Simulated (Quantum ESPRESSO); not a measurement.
## Quantum ESPRESSO run on MgF2 (P4_2/mnm, 6 atoms in the cell): self-consistent single point

Method of the run: PBE, GBRV 1.5 ultrasoft (PBE) pseudopotentials (plane waves; Quantum ESPRESSO).

Input as run:

```fortran
&CONTROL
   calculation = 'scf',
   prefix = 'MgF2',
   outdir = './tmp/',
   pseudo_dir = './',
   tprnfor = .true.,
   tstress = .true.,
/
&SYSTEM
   ibrav = 0,
   nat = 6,
   ntyp = 2,
   ecutwfc = 40,
   ecutrho = 200,
   occupations = 'smearing',
   smearing = 'fermi-dirac',
   degauss = 0.0036749,
/
&ELECTRONS
   conv_thr = 1.0d-9,
/
ATOMIC_SPECIES
Mg    24.3050  mg_pbe_v1.4.uspp.F.UPF
F     18.9984  f_pbe_v1.4.uspp.F.UPF
ATOMIC_POSITIONS {alat}
Mg    0.000000000    0.000000000    0.000000000
Mg    0.500000000    0.500000000    0.330086580
F     0.303000000    0.303000000    0.000000000
F     0.803000000    0.197000000    0.330086580
F     0.197000000    0.803000000    0.330086580
F     0.697000000    0.697000000    0.000000000
K_POINTS {automatic}
3 3 5  0 0 0
CELL_PARAMETERS {angstrom}
   4.596900000     0.000000000     0.000000000
   0.000000000     4.596900000     0.000000000
   0.000000000     0.000000000     3.034750000
```

Log, with long lists cut:

```
     Message from routine setup:
     using ibrav=0 with symmetry is DISCOURAGED, use correct ibrav instead
     G-vector sticks info
     --------------------
     sticks:   dense  smooth     PW     G-vecs:    dense   smooth      PW
     Sum        1201     965    293                20697    14771    2393

     bravais-lattice index     =            0
     lattice parameter (alat)  =       8.6869  a.u.
     unit-cell volume          =     432.7625 (a.u.)^3
     number of atoms/cell      =            6
     number of atomic types    =            2
     number of electrons       =        48.00
     number of Kohn-Sham states=           29
     kinetic-energy cutoff     =      40.0000  Ry
     charge density cutoff     =     200.0000  Ry
     scf convergence threshold =      1.0E-09
     mixing beta               =       0.7000
     number of iterations used =            8  plain     mixing
     Exchange-correlation=  SLA  PW   PBX  PBC
                           (   1   4   3   4   0   0   0)

     crystal axes: (cart. coord. in units of alat)
               a(1) = (   1.000000   0.000000   0.000000 )
               a(2) = (   0.000000   1.000000   0.000000 )
               a(3) = (   0.000000   0.000000   0.660173 )

     reciprocal axes: (cart. coord. in units 2 pi/alat)
               b(1) = (  1.000000  0.000000  0.000000 )
               b(2) = (  0.000000  1.000000  0.000000 )
               b(3) = (  0.000000  0.000000  1.514754 )

     ./mg_pbe_v1.4.uspp.F.UPF
     Pseudo is Ultrasoft, Zval = 10.0
     Using radial grid of  821 points,  7 beta functions with:
     Q(r) pseudized with  8 coefficients,  rinner =    1.200   1.200   1.200
                                                       1.200   1.200

     ./f_pbe_v1.4.uspp.F.UPF
     Pseudo is Ultrasoft, Zval =  7.0
     Using radial grid of  799 points,  4 beta functions with:
     Q(r) pseudized with  8 coefficients,  rinner =    0.950   0.950   0.950

     atomic species   valence    mass     pseudopotential
     Mg               10.00    24.30500     Mg( 1.00)
     F                 7.00    18.99840     F ( 1.00)

     16 Sym. Ops., with inversion, found ( 8 have fractional translation)

   Cartesian axes

     site n.     atom                  positions (alat units)
         1        Mg     tau(   1) = (   0.0000000   0.0000000   0.0000000  )
         2        Mg     tau(   2) = (   0.5000000   0.5000000   0.3300866  )
         3        F      tau(   3) = (   0.3030000   0.3030000   0.0000000  )
         4        F      tau(   4) = (   0.8030000   0.1970000   0.3300866  )
         5        F      tau(   5) = (   0.1970000   0.8030000   0.3300866  )
         6        F      tau(   6) = (   0.6970000   0.6970000   0.0000000  )

     number of k points=     9  Fermi-Dirac smearing, width (Ry)=  0.0037
                       cart. coord. in units 2pi/alat
        k(    1) = (   0.0000000   0.0000000   0.0000000), wk =   0.0444444
        k(    2) = (   0.0000000   0.0000000   0.3029508), wk =   0.0888889
        k(    3) = (   0.0000000   0.0000000   0.6059016), wk =   0.0888889
   [... 6 lines left out ...]

     Dense  grid:    20697 G-vectors     FFT dimensions: (  40,  40,  30)

     Smooth grid:    14771 G-vectors     FFT dimensions: (  36,  36,  24)

     Initial potential from superposition of free atoms

     starting charge      47.3995, renormalised to      48.0000

     Self-consistent Calculation

     iteration #  1     ecut=    40.00 Ry     beta= 0.70
     Davidson diagonalization with overlap
     ethr =  1.00E-02,  avg # of iterations =  5.0

     Threshold (ethr) on eigenvalues was too large:
     Diagonalizing with lowered threshold

     Davidson diagonalization with overlap
     ethr =  8.93E-04,  avg # of iterations =  1.4

     total energy              =    -445.86253909 Ry
     estimated scf accuracy    <       0.44035470 Ry

     iteration #  2     ecut=    40.00 Ry     beta= 0.70
     Davidson diagonalization with overlap
     ethr =  9.17E-04,  avg # of iterations =  2.0

     total energy              =    -445.97712113 Ry
     estimated scf accuracy    <       0.27177629 Ry

     iteration #  3     ecut=    40.00 Ry     beta= 0.70
     Davidson diagonalization with overlap
     ethr =  5.66E-04,  avg # of iterations =  2.0

     total energy              =    -446.03265511 Ry
     estimated scf accuracy    <       0.00274299 Ry

   [... 3 blocks of this kind left out ...]

     iteration #  7     ecut=    40.00 Ry     beta= 0.70
     Davidson diagonalization with overlap
     ethr =  5.51E-11,  avg # of iterations =  2.0

     total energy              =    -446.03289774 Ry
     estimated scf accuracy    <          1.6E-09 Ry

     iteration #  8     ecut=    40.00 Ry     beta= 0.70
     Davidson diagonalization with overlap
     ethr =  3.26E-12,  avg # of iterations =  2.0

     End of self-consistent calculation

          k = 0.0000 0.0000 0.0000 (  1867 PWs)   bands (ev):

   -68.3515 -68.3504 -35.1514 -35.1514 -35.1248 -35.1248 -35.1220 -35.1181
   -18.3922 -17.5292 -17.5292 -17.4662  -1.7153  -0.1546   0.2936   0.2936
     0.4856   0.5143   1.1697   1.1697   1.6838   2.0905   2.0905   2.4110
     9.6515  14.8075  14.8075  16.2822  17.0075

          k = 0.0000 0.0000 0.3030 (  1863 PWs)   bands (ev):

   -68.3505 -68.3497 -35.1466 -35.1466 -35.1382 -35.1352 -35.1246 -35.1246
   -18.2440 -17.5082 -17.5082 -17.4866  -1.4670   0.1154   0.1444   0.3632
     0.3980   0.3980   0.8709   0.8709   1.0176   1.9556   1.9556   2.2109
    10.7709  15.6572  15.6572  16.6408  17.0874

   [... 7 blocks of this kind left out ...]

     the Fermi energy is     8.2099 ev

!    total energy              =    -446.03289774 Ry
     estimated scf accuracy    <          7.2E-11 Ry
     smearing contrib. (-TS)   =      -0.00000000 Ry
     internal energy E=F+TS    =    -446.03289774 Ry

     The total energy is F=E-TS. E is the sum of the following terms:
     one-electron contribution =    -278.71505954 Ry
     hartree contribution      =     155.95741035 Ry
     xc contribution           =     -71.91159767 Ry
     ewald contribution        =    -251.36365088 Ry

     convergence has been achieved in   8 iterations

     Forces acting on atoms (cartesian axes, Ry/au):

     atom    1 type  1   force =     0.00000000    0.00000000   -0.00000000
     atom    2 type  1   force =     0.00000000    0.00000000    0.00000000
     atom    3 type  2   force =    -0.00154836   -0.00154836    0.00000000
     atom    4 type  2   force =    -0.00154836    0.00154836   -0.00000000
     atom    5 type  2   force =     0.00154836   -0.00154836   -0.00000000
     atom    6 type  2   force =     0.00154836    0.00154836    0.00000000

     Total force =     0.004379     Total SCF correction =     0.000027

          total   stress  (Ry/bohr**3)                   (kbar)     P=       62.06
   0.00040742   0.00000000   0.00000000           59.93        0.00        0.00
   0.00000000   0.00040742   0.00000000            0.00       59.93        0.00
   0.00000000   0.00000000   0.00045068            0.00        0.00       66.30

   JOB DONE.
```

The run converged in 8 iterations.

The starting cell has typed, rounded lattice constants, without a prior relaxation at this level. Its lattice was rescaled by up to half a per cent. With a pressure of about 6 GPa the cell is away from its equilibrium volume at this level.
